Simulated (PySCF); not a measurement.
C2H3ClO2Si, SMILES Cl[SiH]1OC=CO1. Atoms are numbered in the order given.

```xyz
9

Cl     2.0250    -0.4504     0.0000
Si     0.2908     0.6566     0.0000
O     -0.7485     0.2051     1.2483
C     -1.8360    -0.4311     0.6708
C     -1.8360    -0.4311    -0.6708
O     -0.7485     0.2051    -1.2483
H      0.6490     2.0822     0.0000
H     -2.5690    -0.8636     1.3494
H     -2.5690    -0.8636    -1.3494
```

Geometry optimised at B3LYP-D3(BJ)/def2-SVP. The structure was generated by enumeration, and PubChem lists no compound with its InChIKey, so it may never have been made.

The numbers are results of PBE/def2-TZVP run with PySCF, not measurements.

ESP charges are fitted to the potential on shells at 1.4 to 2.0 van der Waals radii. Atomic charges (e):

| atom | ESP fit | Mulliken | Löwdin | IAO |
|---|---|---|---|---|
| Cl1 | -0.08 | -0.19 | 0.26 | -0.29 |
| Si2 | 0.32 | … | -0.17 | 1.26 |
| O3 | -0.19 | -0.29 | 0.14 | -0.56 |
| C4 | -0.13 | -0.03 | -0.30 | -0.04 |
| C5 | -0.13 | -0.03 | -0.30 | -0.04 |
| O6 | -0.19 | -0.29 | 0.14 | -0.56 |
| H7 | 0.04 | … | -0.03 | -0.12 |
| H8 | 0.18 | … | 0.14 | 0.18 |
| H9 | 0.18 | … | 0.14 | 0.18 |

Some entries are withheld; supply them. (The exact figures need the calculation; the answer reports its results.)


- Si2, Mulliken: 0.57
- H7, Mulliken: 0.00
- H8, Mulliken: 0.13
- H9, Mulliken: 0.13

Computed Mayer and Wiberg (Löwdin basis) orders of the bonds:
```tsv
bond	Mayer	Wiberg
Cl1–Si2	1.22	1.88
Si2–O3	1.14	1.42
O3–C4	1.04	1.54
C4–C5	1.80	2.03
Si2–O6	1.14	1.42
C5–O6	1.04	1.54
Si2–H7	0.92	0.92
C4–H8	0.95	0.87
C5–H9	0.95	0.87
```
